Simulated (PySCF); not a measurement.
Job for PySCF: R-M06-2X/6-31G* on C3H6O (SMILES CCC=O).

```python
from pyscf import gto, scf, dft, mp
from pyscf.data.elements import chemcore

mol = gto.M(
    atom='''
    C    -1.04318669    0.56642516   -0.02903321
    C     0.00135775   -0.48475905    0.31248553
    C     1.35813901   -0.23351092   -0.28734207
    O     1.63997543    0.70564043   -0.98525233
    H    -1.18983952    0.63305939   -1.10698955
    H    -0.73094916    1.55168022    0.31697937
    H    -1.99952960    0.32448967    0.43524354
    H     0.14674304   -0.57734562    1.39622735
    H    -0.30755513   -1.48633426   -0.01254731
    H     2.12484488   -0.99934503   -0.03977132
    ''',
    basis='6-31g*',
    cart=True,
    charge=0, spin=0, verbose=3, max_memory=1800)
mf = dft.RKS(mol, xc='m062x')
mf.conv_tol = 1e-8
mf.max_cycle = 100
mf.kernel()
if not mf.converged:
    mf = mf.newton().run(mf.mo_coeff, mf.mo_occ)
```

It printed:

```
converged SCF energy = -193.047207725123
```

The calculation finished and met its thresholds.

Cost: around 5 core-seconds (rough).
